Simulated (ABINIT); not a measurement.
ABINIT 10.0.3, DFT, PBE, plane waves, JTH v2.0 PBE PAW: Ag3Au (from the phase in space group 221, mp-1183137), 4 atoms. Basis and mesh were picked for this test and aren't claimed converged.

```yaml
cell: 4.11, 4.11, 4.11 Å; 90, 90, 90°
task: scf
ecut: 20 Ha
pawecutdg: 40 Ha
nband: 32
k mesh (ngkpt): 6×6×6
shiftk: 0×0×0
nstep: 100
tolvrs: 1e-09
occopt: 3
tsmear: 0.005 Ha
prtwf: 0
prtden: 0
paral_kgb: 1
ranks over k-points and spins (np_spkpt): 2
ranks over bands (npband): 1
ranks over FFT planes (npfft): 1
bands a rank in one block (bandpp): 32
wfoptalg: 114
nline: 4 (default)
kptopt: 1 (default)
k-points after symmetry: 20
bands: 32
symmetry_operations: 48
```

Settings of this run: npulayit = 7, iscf = 17, diemac = 1e+06, iprcel = 0, dielng = 1.07748, diemix = 0.2; 2 ranks.

```
iteration  deltaE (Ha)     residm      nres2
---------  -----------  ---------  ---------
1           -1.489E+02  5.909E-05  1.019E+01
2            2.021E-02  4.146E-06  4.383E+00
3            1.414E-02  3.303E-06  3.388E-01
4            2.212E-03  3.014E-06  3.842E-02
5           -1.074E-04  9.706E-08  2.158E-02
6            1.061E-04  2.235E-07  5.162E-03
7           -2.864E-05  8.374E-09  4.896E-05
8           -2.971E-06  5.511E-09  2.191E-04
9           -1.753E-06  1.043E-09  2.328E-06
10          -1.607E-07  9.420E-10  1.047E-05
11           8.028E-10  3.043E-09  1.398E-06
12          -1.887E-08  1.945E-10  2.152E-07
13          -1.154E-08  1.386E-08  1.374E-07
14          -7.414E-09  9.048E-11  8.816E-08
15          -4.794E-09  2.693E-09  5.667E-08
16          -3.088E-09  5.953E-11  3.655E-08
17          -1.950E-09  1.086E-09  2.365E-08
18          -1.248E-09  2.333E-11  1.533E-08
19          -8.511E-10  1.172E-09  9.590E-09
20          -5.153E-10  3.716E-11  6.195E-09
21          -3.422E-10  1.287E-09  3.871E-09
22          -2.140E-10  1.721E-11  2.478E-09
23          -1.392E-10  1.776E-09  1.588E-09
24          -8.663E-11  1.300E-11  1.018E-09
25          -5.693E-11  7.163E-11  6.536E-10
```

It converged after 25 SCF iterations.

**Question.** The cycle is slow. Which setting should be changed?

**Answer.** One answer among several that fit: diemix = 0.7 (default) (10 SCF iterations) or diemix = 0.4 (12 SCF iterations), all else kept. The first change moves the result by: energy under 0.001 meV/atom, pressure under 0.001 GPa. Counts are of single runs.
